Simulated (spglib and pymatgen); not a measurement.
Space group Pnma (No. 62); a = 16.3167 Å, b = 4.5854 Å, c = 11.0728 Å, α = 90.00°, β = 90.00°, γ = 90.00°

| atom | site | symmetry | x | y | z |
|---|---|---|---|---|---|
| Nd | 4c | .m. | 0.0067 | 0.2500 | 0.7519 |
| Nd | 4c | .m. | 0.2486 | 0.7500 | 0.4108 |
| Sb | 4c | .m. | 0.1498 | 0.2500 | 0.2249 |
| Sb | 4c | .m. | 0.2106 | 0.2500 | 0.6132 |
| Sb | 4c | .m. | 0.3942 | 0.2500 | 0.4373 |
| Sb | 4c | .m. | 0.4316 | 0.2500 | 0.0529 |
| Ir | 4c | .m. | 0.0562 | 0.2500 | 0.0340 |
| Ir | 4c | .m. | 0.0924 | 0.2500 | 0.4436 |
| Ir | 4c | .m. | 0.3176 | 0.2500 | 0.2231 |

Decompose the zone-centre vibrations into irreducible representations and say which are IR or Raman active.

Point group mmm, 36 atoms in the primitive cell, 108 modes. Γ = 18Ag + 9B1g + 18B2g + 9B3g + 9Au + 18B1u + 9B2u + 18B3u. Acoustic: B1u + B2u + B3u. IR active: 17B1u + 8B2u + 17B3u. Raman active: 18Ag + 9B1g + 18B2g + 9B3g. Silent: 9Au. (Labels as in phonopy's character tables, standard setting.)

Can this crystal be polar, piezoelectric or chiral, and how many independent tensor components has it?

Point group: mmm
Centre of inversion: yes
Chiral (Sohncke) group: no
Spontaneous polarisation: forbidden
Dielectric tensor: 3 independent; non-zero ε11, ε22, ε33
Piezoelectric tensor: all zero
Elastic tensor: 9 independent; non-zero C11, C12, C13, C22, C23, C33, C44, C55, C66

(Cartesian frame: a along x, b in the xy plane; Voigt indices.)

Structure: Materials Project mp-1197956, relaxed with DFT. By spglib and pymatgen, symprec 0.01 Å.
